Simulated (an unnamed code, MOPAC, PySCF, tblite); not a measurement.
Bond stretch in GeH, doublet.

Levels: UCCSD = CCSD on UHF/aug-cc-pVTZ, cores with 3d frozen (unnamed code); PM6, unrestricted, heats of formation (MOPAC); GFN2-xTB, 300 K electronic temperature (tblite); CASSCF(5,5)/aug-cc-pVTZ (unnamed code); UKS-BP86/6-31G* = unrestricted BP86/6-31G*, spherical d (PySCF 2.14.0).

Energies are in mEh, each relative to the lowest point of its own curve near equilibrium.

```
R / Å  UCCSD    PM6  GFN2-xTB  CASSCF(5,5)  UKS-BP86/6-31G*
-----  -----  -----  --------  -----------  ---------------
1.19    81.4   58.7      85.7         82.9             85.5
1.30    36.1   23.8      34.1         37.4             39.6
1.38    17.1    9.4      15.9         18.2             19.8
1.43     9.5    4.1       9.1         10.4             11.7
1.52     1.9    0.0       2.3          2.4              3.0
1.58     0.1    0.5       0.4          0.3              0.5
1.60     0.0    ___       0.1          0.0              0.1
1.65     0.5    3.5       0.0          0.2              0.0
1.68     1.3    5.5       0.3          0.7              0.4
1.77     5.3   13.3       2.3          4.1              3.5
1.85    10.5   22.1       5.3          8.6              7.9
1.96    19.0    ___      10.8         16.1             15.5
2.14    34.7   57.8      22.7         30.0             30.2
2.42    59.3    ___       ___         50.8             53.8
2.64    75.5    ___      62.2         64.4             70.7
2.87    88.1  104.3      79.4         75.3             84.8
3.24    99.0  107.3     103.0         85.8             98.5
3.56   102.6  108.1     118.2         89.9            104.5
3.91   104.1  108.4     129.1         91.8            108.0
4.35   104.8      —       ___         92.7            109.9
4.86   105.1      —         —         93.0            110.7
5.69   105.2      —         —         93.1            111.0
6.49   105.3      —         —         93.1            111.1
```

Complete the blanks.


- 1.60, PM6: 1.1
- 1.96, PM6: 35.8
- 2.42, PM6: 90.2
- 2.42, GFN2-xTB: 44.6
- 2.64, PM6: 99.5
- 4.35, GFN2-xTB: 136.0

A dash means that the run gave no value there, or that the column was ended at a point which the program doubted or which failed a test of continuity chosen for this set; such a test can also cut sound points.

The unrestricted determinant behind UCCSD is spin-contaminated at 2.14 to 6.49 Å (<S²> up to 1.8, against 0.75 for a pure doublet). The unrestricted determinant behind UKS-BP86/6-31G* is spin-contaminated at 2.87 to 6.49 Å (<S²> up to 1.8, against 0.75 for a pure doublet).
